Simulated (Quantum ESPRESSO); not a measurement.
Checking a run of Quantum ESPRESSO on MgF₂ (P1, 6 atoms in the cell). The aim is a self-consistent single point with DFT, LDA (PZ), plane waves, GBRV 1.5 ultrasoft (LDA) pseudopotentials.

Cell that was meant: a = 4.6152 Å, b = 4.6152 Å, c = 3.0478 Å, α = 90.00°, β = 90.00°, γ = 90.00°.

Part of the input:

```fortran
   ibrav = 0
   nat = 6
   ntyp = 2
   ecutwfc = 6
   ecutrho = 30
   occupations = 'fixed'
   nbnd = 32
/
```

Log, with long lists cut:

```
     G-vector sticks info
     --------------------
     sticks:   dense  smooth     PW     G-vecs:    dense   smooth      PW
   [... lines left out ...]
        k(    2) = (   0.0000000   0.0000000   0.2523804), wk =   0.0416667
        k(    3) = (   0.0000000   0.0000000   0.5047608), wk =   0.0416667
   [... 49 lines left out ...]

     Dense  grid:     1203 G-vectors     FFT dimensions: (  15,  15,  12)

     Smooth grid:      881 G-vectors     FFT dimensions: (  15,  15,   9)

     Initial potential from superposition of free atoms

     starting charge      47.3996, renormalised to      48.0000

     negative rho (up, down):  1.373E+00 0.000E+00
     Self-consistent Calculation

     iteration #  1     ecut=     6.00 Ry     beta= 0.30

     negative rho (up, down):  1.832E-01 0.000E+00

     total energy              =    -353.35036959 Ry
     estimated scf accuracy    <      68.45445087 Ry

     iteration #  2     ecut=     6.00 Ry     beta= 0.30

     negative rho (up, down):  1.151E-01 0.000E+00

     total energy              =    -332.35616379 Ry
     estimated scf accuracy    <      28.50941533 Ry

     iteration #  3     ecut=     6.00 Ry     beta= 0.30

     negative rho (up, down):  9.272E-02 0.000E+00

     total energy              =    -333.56828270 Ry
     estimated scf accuracy    <       0.66811732 Ry

   [... 22 blocks of this kind left out ...]

     iteration # 26     ecut=     6.00 Ry     beta= 0.30

     negative rho (up, down):  7.144E-04 0.000E+00

     total energy              =    -333.67471490 Ry
     estimated scf accuracy    <          1.1E-11 Ry

     iteration # 27     ecut=     6.00 Ry     beta= 0.30

     negative rho (up, down):  7.118E-04 0.000E+00
     End of self-consistent calculation

     highest occupied, lowest unoccupied level (ev):    13.0820   12.5979

!    total energy              =    -333.67471491 Ry
     estimated scf accuracy    <          4.5E-13 Ry

     convergence has been achieved in  27 iterations

     Forces acting on atoms (cartesian axes, Ry/au):

     atom    1 type  1   force =     0.10552766   -0.09144481    0.02328640
     atom    2 type  1   force =    -0.30452363   -0.21189035    0.08489969
     atom    3 type  2   force =    -0.12775210   -0.14318272   -0.00554082
     atom    4 type  2   force =     0.29687037    0.41047454    0.00823849
     atom    5 type  2   force =     0.11722136   -0.03632845   -0.04126368
     atom    6 type  2   force =    -0.08734365    0.07237178   -0.06962009

     Total force =     0.702068     Total SCF correction =     0.000081

          total   stress  (Ry/bohr**3)                   (kbar)     P=   -31366.75
  -0.21353922   0.00072349  -0.00001417       -31412.70      106.43       -2.08
   0.00072349  -0.21367855   0.00004175          106.43   -31433.20        6.14
  -0.00001417   0.00004175  -0.21246266           -2.08        6.14   -31254.34

   JOB DONE.
```

### Question
Can these results be used? Check the input.

### Answer
The run is not sound. The fault is a basis or grid far too coarse for these potentials. The error of an incomplete plane-wave basis or grid does not cancel at such settings. To fix it, restore the cutoff that the potentials need and check convergence. The run converged in 27 iterations without an error; against the sound input the free energy rises by 253 eV/atom, the pressure goes from -2.61 to -3137 GPa and the largest force goes from 2.500 to 13.03 eV/Å.

An input that runs soundly differs in these lines (not the only fix; some lines may just follow from the change or write a value another way):
```diff
-   ecutwfc = 6
-   ecutrho = 30
+   ecutwfc = 40
+   ecutrho = 200
```

With that input, the run converged in 12 iterations: free energy E − TS -6058.2410 eV; top of the valence band (on the code's own zero) 2.17 eV; gap on the k-point mesh 6.41 eV; pressure -2.61 GPa; largest force (vector length) 2.500 eV/Å (DFT, LDA (PZ), plane waves, GBRV 1.5 ultrasoft (LDA) pseudopotentials).

On the sound input: the starting cell comes from a database of computed structures (which also holds hypothetical and non-ambient phases and stackings), without a prior relaxation at this level. Its atoms were displaced at random from the sites of space group no. 136. Forces in this geometry exceed 1 eV/Å.
